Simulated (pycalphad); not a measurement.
An equivalent pycalphad script:

```python
from pycalphad import Database, equilibrium, calculate, variables as v
import numpy as np
db = Database('COST507.tdb')
comps = ['TI', 'FE', 'VA']
phases = ['BCC_A2', 'FCC_A1', 'FETI', 'HCP_A3', 'LAVES_C14', 'LIQUID']
eq = equilibrium(db, comps, phases, {v.X('FE'): 0.108, v.T: np.arange(2150, 499, -75), v.P: 101325, v.N: 1}, output=['HM', 'SM'])
```

Computed with pycalphad from the COST 507 light-alloy database (1999), at 1 atm. The data set is of 1999 and partly superseded. Phase fractions are per mole of atoms. Kinetics are ignored, which matters at the lower temperatures.

Results at three of the temperatures:

```
T = 2150.00 K, P = 101325 Pa, N = 1 mol of atoms
G = -152026 J/mol, H = 74962 J/mol, S = 105.58 J/(mol K)  (SER reference)
chemical potentials (J/mol): Ti -143731, Fe -220534
phase             fraction      x(Ti)      x(Fe)
LIQUID              1.0000     0.8920     0.1080
```

```
T = 1175.00 K, P = 101325 Pa, N = 1 mol of atoms
G = -63177 J/mol, H = 26629 J/mol, S = 76.43 J/(mol K)  (SER reference)
chemical potentials (J/mol): Ti -58162, Fe -104598
phase             fraction      x(Ti)      x(Fe)
BCC_A2              1.0000     0.8920     0.1080
```

```
T = 650.00 K, P = 101325 Pa, N = 1 mol of atoms
G = -28477 J/mol, H = 5621 J/mol, S = 52.46 J/(mol K)  (SER reference)
chemical potentials (J/mol): Ti -24100, Fe -64625
phase             fraction      x(Ti)      x(Fe)
HCP_A3              0.7841     1.0000   4.22e-05
FETI                0.2159     0.5000     0.5000
```

Changes of the phase set, refined by bisection:

| T (°C) | phases above | phases below |
|---|---|---|
| 1459.3 | liquid | bcc + liquid |
| 1276.9 | bcc + liquid | bcc |
| 613.2 | bcc | bcc + hcp |
| 576.3 | bcc + hcp | FETI + hcp |

Database names, with the compositions (at.%) that they take in these runs: FETI: Ti 50 Fe 50. BCC_A2 is bcc; HCP_A3 is hcp.
